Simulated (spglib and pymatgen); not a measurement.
A powder of Ba3SrTa2O9 is hexagonal.

Simulated powder pattern, Fe Kα, λ = 1.93735 Å (kinematic, ideal powder, no thermal factors, no anomalous dispersion; the 18 strongest lines at most, above 1 %, up to 2θ = 90°):

```csv
2θ (°),I/Imax (%)
13.92,21
22.28,18
28.05,12
35.39,73
37.06,100
39.77,7.7
47.12,14
52.18,39
55.04,10
57.74,9.4
65.72,25
66.80,20
68.23,10
70.84,11
78.94,18
80.28,9.0
87.45,7.4
89.60,13
```

### Question
What lattice and cell parameters give these lines?

### Answer
Centring P, a = b = 6.0954 Å, c = 15.9901 Å, α = β = 90.00°, γ = 120.00°. Lines: 13.92° (0002), 22.28° (1 0 -1 1), 28.05° (0004), 35.39° (1 0 -1 4), 37.06° (1 1 -2 0), 39.77° (1 1 -2 2), 47.12° (1 1 -2 4), 52.18° (2 0 -2 4), 55.04° (1 0 -1 7), 57.74° (1 1 -2 6), 65.72° (2 1 -3 4), 66.80° (3 0 -3 0), 68.23° (2 0 -2 7), 70.84° (1 1 -2 8), 78.94° (2 2 -4 0), 80.28° (2 1 -3 7), 87.45° (1 0 -1 11), 89.60° (3 1 -4 4). The structure behind the pattern has space group P6₃/mmc (No. 194); the lines alone need not fix it.

Coordinates from mp-540795 of the Materials Project (computed, not measured). By spglib and pymatgen, symprec 0.01 Å.
